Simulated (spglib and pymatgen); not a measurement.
**K$_{2}$TiF$_{6}$ structure problem**

```
K2TiF6
1.0
    5.68506     0.00000     0.00000
   -2.84253     4.92341     0.00000
    0.00000     0.00000     4.59016
K Ti F
2 1 6
Direct
  0.33333   0.66667   0.69779
  0.66667   0.33333   0.30221
  0.00000   0.00000   0.00000
  0.31684   0.15842   0.77230
  0.68316   0.84158   0.22770
  0.84158   0.15842   0.77230
  0.15842   0.84158   0.22770
  0.84158   0.68316   0.77230
  0.15842   0.31684   0.22770
```

Problem. Give the reciprocal lattice vectors (with 2π) and the volume of the Brillouin zone.

Solution. rows in 1/Å:
```
1.1052  0.6381  0.0000
0.0000  1.2762  0.0000
0.0000  0.0000  1.3688
```

Zone volume 1.931 Å⁻³.

Problem. How many irreducible k-points remain of a Γ-centred 5×5×5 mesh, with time reversal?

Solution. 19 of 125.

Coordinates from mp-3970 of the Materials Project (computed, not measured). Analysis: spglib and pymatgen, 0.01 Å.
